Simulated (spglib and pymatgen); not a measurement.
Input:

```
Ta3Co3C
1.0
    0.00000     5.65390     5.65390
    5.65390     0.00000     5.65390
    5.65390     5.65390     0.00000
Ta Co C
12 12 4
Direct
  0.19836   0.80164   0.19836
  0.44836   0.05164   0.05164
  0.80164   0.19836   0.80164
  0.05164   0.44836   0.44836
  0.19836   0.19836   0.80164
  0.05164   0.44836   0.05164
  0.80164   0.80164   0.19836
  0.44836   0.05164   0.44836
  0.80164   0.19836   0.19836
  0.05164   0.05164   0.44836
  0.19836   0.80164   0.80164
  0.44836   0.44836   0.05164
  0.62500   0.62500   0.62500
  0.12500   0.62500   0.62500
  0.62500   0.62500   0.12500
  0.62500   0.12500   0.62500
  0.82880   0.82880   0.51360
  0.42120   0.73640   0.42120
  0.82880   0.82880   0.82880
  0.73640   0.42120   0.42120
  0.82880   0.51360   0.82880
  0.42120   0.42120   0.73640
  0.51360   0.82880   0.82880
  0.42120   0.42120   0.42120
  0.12500   0.12500   0.12500
  0.62500   0.12500   0.12500
  0.12500   0.12500   0.62500
  0.12500   0.62500   0.12500
```

**Question.** What is the symmetry of this crystal? Give space group, standard cell and sites.

**Answer.** Cubic, point group m-3m, Pearson symbol cF112; the primitive cell holds 28 atoms. Sites, in one of the equivalent choices of origin:

Space group Fd-3m, origin choice 1 (No. 227); a = b = c = 11.3078 Å, α = β = γ = 90.00°

```tsv
atom	site	symmetry	x	y	z
Ta	48f	2.mm	0.0000	0.0000	0.3016
Co	16c	.-3m	0.1250	0.1250	0.1250
Co	32e	.3m	0.3288	0.3288	0.3288
C	16d	.-3m	0.6250	0.6250	0.6250
```

Coordinates from mp-17158 of the Materials Project (computed, not measured). By spglib and pymatgen, symprec 0.01 Å.
